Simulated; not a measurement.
The size of the site moment on Ni in a series of structures.

Cell A: Ni (fcc, Fm-3m), 1 atom in the cell, k-point mesh 30×30×30 on the run's own vectors.
```xyz
1
Lattice="0.0000 1.7603 1.7603 1.7603 0.0000 1.7603 1.7603 1.7603 0.0000" Properties=species:S:1:pos:R:3 pbc="T T T"
Ni     0.0000     0.0000     0.0000
```

Cell B: a slab of Ni (fcc, Fm-3m) cut along (111), 7 atoms, hexagonal cell of 2.49 Å (5.4 Å²), symmetry P-3m1, 12.1 Å thick under 16 Å of vacuum, in-plane vectors held at the crystal's; planes from bottom to top: Ni × 7; all atoms within 0.5 Å of the crystal's sites, so no reconstruction, k-point mesh 21×21×1.
```yaml
crystal:
  lattice:
    - [2.48957, 0.00000, 0.00000]
    - [1.24478, 2.15603, 0.00000]
    - [0.00000, 0.00000, 28.19635]
  atoms:
    - { symbol: Ni, position: [0.00000, 0.00000, 0.28477] }
    - { symbol: Ni, position: [0.33333, 0.33333, 0.35586] }
    - { symbol: Ni, position: [0.66667, 0.66667, 0.42788] }
    - { symbol: Ni, position: [0.00000, 0.00000, 0.50000] }
    - { symbol: Ni, position: [0.33333, 0.33333, 0.57212] }
    - { symbol: Ni, position: [0.66667, 0.66667, 0.64414] }
    - { symbol: Ni, position: [0.00000, 0.00000, 0.71523] }
```

Computed with an electronic-structure code (plane waves, PAW), the program's default PAW set, cutoff 420 eV, 500 eV for r2SCAN. The structures are at rest with PBE, within the held lattices; other levels are single points on them. Neutral cells; Fermi-Dirac smearing of at most 0.10 eV in the solids, energies taken to zero width. The lattices are those relaxed with PBE, so at other levels the solids can be strained, which adds to the spread. No structure search was made; lower ones may exist. No search over spin orders was made beyond those shown. Values are for these cell sizes. A dispersion term ran beside these levels; it doesn't touch the electrons. Spin density integrated in a sphere around each atom; mean over the atoms, with the range where they differ.

What does PBE give for the size of the site moment on Ni of each cell (μB)?


```tsv
system	PBE
A	0.67
B	0.69 (0.65 to 0.71)
```

With PBE the value differs by no more than 0.02 μB between the cells.

How do the other levels compare?


```tsv
system	r2SCAN
A	0.81
B	0.84 (0.80 to 0.88)
```

With r2SCAN the value differs by no more than 0.03 μB between the cells.

The program is a first-principles code.
